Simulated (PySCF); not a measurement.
Gas-phase reaction: 2 Si₂H₅ + C₄H₈ (isobutene) ⇌ 2 Si₂H₆ + 2 C₂H₃ (vinyl)

Energies from PySCF, thermal terms from the rigid-rotor harmonic-oscillator model, ideal gas at 1 bar. † marks an energy on the PBE0/def2-TZVP geometry and frequencies; other levels use their own. Open shells (unrestricted): Si₂H₅ (multiplicity 2), C₂H₃ (vinyl) (multiplicity 2); the rest are closed-shell singlets. B3LYP is the form with VWN-RPA correlation. Si₂H₅: computed as isolated molecules; such fragments, hydroxides, amides, oligomers or adducts are transient or little studied in the gas.

```json
[
 {"level": "B3LYP/def2-TZVP†", "ΔH°(298 K), kJ": "277"},
 {"level": "BLYP/def2-TZVP†", "ΔH°(298 K), kJ": "…"},
 {"level": "PBE/def2-SVP", "ΔH°(298 K), kJ": "…"},
 {"level": "PBE0/def2-QZVP†", "ΔH°(298 K), kJ": "321"},
 {"level": "PBE0/def2-TZVP", "ΔH°(298 K), kJ": "322"},
 {"level": "r2SCAN/def2-TZVP†", "ΔH°(298 K), kJ": "…"},
 {"level": "LDA/def2-TZVP†", "ΔH°(298 K), kJ": "382"}
]
```

Problem. Some entries are withheld; supply them.

Solution. 
- BLYP/def2-TZVP†, ΔH°(298 K), kJ: 261
- PBE/def2-SVP, ΔH°(298 K), kJ: 332
- r2SCAN/def2-TZVP†, ΔH°(298 K), kJ: 303
